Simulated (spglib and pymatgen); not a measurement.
Simulated powder pattern, Fe Kα, λ = 1.93735 Å (kinematic, ideal powder, no thermal factors, no anomalous dispersion; the 14 strongest lines at most, above 1 %, up to 2θ = 90°):

| 2θ (°) | I/Imax (%) |
|---|---|
| 31.06 | 9.6 |
| 31.40 | 13 |
| 36.37 | 41 |
| 36.90 | 37 |
| 37.32 | 31 |
| 37.61 | 50 |
| 37.77 | 100 |
| 53.00 | 20 |
| 53.88 | 21 |
| 54.41 | 19 |
| 57.93 | 12 |
| 67.99 | 18 |
| 68.31 | 9.4 |
| 80.69 | 17 |

Question: To which candidate does the pattern belong?
(A) Ba3SrRu2O9, C2/c (No. 15), a = 6.0130 Å, b = 10.3524 Å, c = 15.1874 Å, α = γ = 90.00°, β = 91.72°
(B) Sr2DyRuO6, P2₁/c (No. 14), a = 5.8460 Å, b = 5.8539 Å, c = 10.0970 Å, α = γ = 90.00°, β = 125.11°
(C) Sr3CoRuO6, R-3c, hexagonal axes (No. 167), a = b = 9.7436 Å, c = 11.1657 Å, α = β = 90.00°, γ = 120.00°
(D) Sr2TbRuO6, P2₁/c (No. 14), a = 5.8229 Å, b = 5.8971 Å, c = 10.0766 Å, α = γ = 90.00°, β = 124.88°

Answer: A, Ba3SrRu2O9, C2/c (No. 15), a = 6.0130 Å, b = 10.3524 Å, c = 15.1874 Å, α = γ = 90.00°, β = 91.72°

Other candidates: Sr2DyRuO6, DFT-relaxed, Materials Project mp-1188108; Sr3CoRuO6, DFT-relaxed, Materials Project mp-1191382; Sr2TbRuO6, DFT-relaxed, Materials Project mp-6068.

Structure: Materials Project mp-6641, relaxed with DFT. Worked out with spglib and pymatgen to 0.01 Å.
